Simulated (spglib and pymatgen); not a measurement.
Space group P6/mmm (No. 191); a = 4.176 Å, b = 4.176 Å, c = 4.145 Å, α = 90.00°, β = 90.00°, γ = 120.00°

```json
[
 {"atom": "Tb", "site": "1a", "symmetry": "6/mmm", "x": "0.0000", "y": "0.0000", "z": "0.0000"},
 {"atom": "Ga", "site": "2d", "symmetry": "-6m2", "x": "0.3333", "y": "0.6667", "z": "0.5000"}
]
```

Question: Which reflections appear in the electron diffraction pattern down [210]?

Answer: one of each Friedel pair, out to 0.96 1/Å (kinematic intensities, thin crystal, no double diffraction; above 0.5 % of the strongest):

```tsv
hkl	g (1/Å)	d (Å)	I (%)
1 -2 0	0.479	2.088	100
002	0.482	2.073	99
1 -2 2	0.680	1.471	53
1 -2 -2	0.680	1.471	53
2 -4 0	0.958	1.044	25
004	0.965	1.036	25
```

The structure is the DFT-relaxed one (GGA, GGA+U or r2SCAN) of Materials Project entry mp-2684. Worked out with spglib and pymatgen to 0.01 Å.
